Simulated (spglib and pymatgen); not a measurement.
An unreduced description of a crystal follows.

```
CELL_PARAMETERS angstrom
      1.02501     1.18871     3.66585
      4.58964    -4.16715     2.03188
      2.43259     0.19811    -5.08848
ATOMIC_POSITIONS crystal
  Cu 0.41255 0.48518 0.63015
  Nd 0.10191 0.78421 0.97483
  Nd 0.72319 0.18615 0.28547
  O  0.41255 0.98518 0.38275
  O  0.41255 0.98518 0.87755
  O  0.91255 0.48518 0.63015
  O  0.91255 0.48518 0.13015
```

Find the space group, the conventional cell and the occupied Wyckoff positions.

Monoclinic, point group 2/m, Pearson symbol mS14; the primitive cell holds 7 atoms. Sites, in one of the equivalent choices of origin:

Space group C2/m (No. 12); a = 5.6355 Å, b = 5.6435 Å, c = 6.5237 Å, α = γ = 90.00°, β = 113.06°

```csv
atom,site,symmetry,x,y,z
Nd,4i,m,0.1553,0.5000,0.2990
Cu,2a,2/m,0.0000,0.0000,0.0000
O,4e,-1,0.2500,0.2500,0.0000
O,4h,2,0.5000,0.2526,0.5000
```

Coordinates from mp-33916 of the Materials Project (computed, not measured). (spglib and pymatgen; tolerance 0.01 Å.)
